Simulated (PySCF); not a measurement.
Gas-phase reaction: 3 SiH3I → 3 HI + Si + Si2H6

Computed with PySCF and rigid-rotor harmonic-oscillator thermochemistry at 1 bar. † marks an energy on the PBE0/def2-TZVP geometry and frequencies; other levels use their own. Open shells (unrestricted): Si (multiplicity 3); the rest are closed-shell singlets. Spin-orbit splitting is ignored; it lowers the true energy and changes the entropy of Si. I: scalar-relativistic def2 core potential, no spin-orbit coupling.

PBE/def2-TZVP† gives ΔH°(298 K) = 611 kJ.

Task: What do PBE/def2-SVP, LDA/def2-TZVP†, ωB97M-V/def2-TZVP† give?

Result: PBE/def2-SVP: 598 kJ; LDA/def2-TZVP†: 672 kJ; ωB97M-V/def2-TZVP†: 638 kJ. For scale, ΔH°(298 K) is 611 kJ at this level, 638 kJ at ωB97M-V/def2-TZVP†, and runs from 546 to 672 kJ over the 17 levels computed.
